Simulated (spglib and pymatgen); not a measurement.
```yaml
crystal:
  lattice:
    - [9.24483, 0.00000, 0.00000]
    - [0.00000, 4.03983, 0.00000]
    - [0.00000, 0.00000, 10.38928]
  atoms:
    - { symbol: Ba, position: [0.76030, 0.75000, 0.17585] }
    - { symbol: Ba, position: [0.23970, 0.25000, 0.82415] }
    - { symbol: Ba, position: [0.73970, 0.25000, 0.67585] }
    - { symbol: Ba, position: [0.26030, 0.75000, 0.32415] }
    - { symbol: Cu, position: [0.58393, 0.25000, 0.95758] }
    - { symbol: Cu, position: [0.41607, 0.75000, 0.04242] }
    - { symbol: Cu, position: [0.91607, 0.75000, 0.45758] }
    - { symbol: Cu, position: [0.08393, 0.25000, 0.54242] }
    - { symbol: Cu, position: [0.05602, 0.25000, 0.11405] }
    - { symbol: Cu, position: [0.94398, 0.75000, 0.88595] }
    - { symbol: Cu, position: [0.44398, 0.75000, 0.61405] }
    - { symbol: Cu, position: [0.55602, 0.25000, 0.38595] }
    - { symbol: S, position: [0.65572, 0.75000, 0.45839] }
    - { symbol: S, position: [0.34428, 0.25000, 0.54161] }
    - { symbol: S, position: [0.84428, 0.25000, 0.95839] }
    - { symbol: S, position: [0.15572, 0.75000, 0.04161] }
    - { symbol: S, position: [0.48091, 0.25000, 0.16624] }
    - { symbol: S, position: [0.51909, 0.75000, 0.83376] }
    - { symbol: S, position: [0.01909, 0.75000, 0.66624] }
    - { symbol: S, position: [0.98091, 0.25000, 0.33376] }
```

Task: Compute the reciprocal basis b1, b2, b3 (a_i·b_j = 2π δ_ij).

Result: rows in 1/Å:
```
0.6796  0.0000  0.0000
0.0000  1.5553  0.0000
0.0000  0.0000  0.6048
```

Zone volume 0.6393 Å⁻³.

Task: Reduce the Γ-centred 3×6×3 Monkhorst–Pack mesh by symmetry and time reversal: how many points are left?

Result: 16 of 54.

Coordinates from mp-5970 of the Materials Project (computed, not measured). By spglib and pymatgen, symprec 0.01 Å.
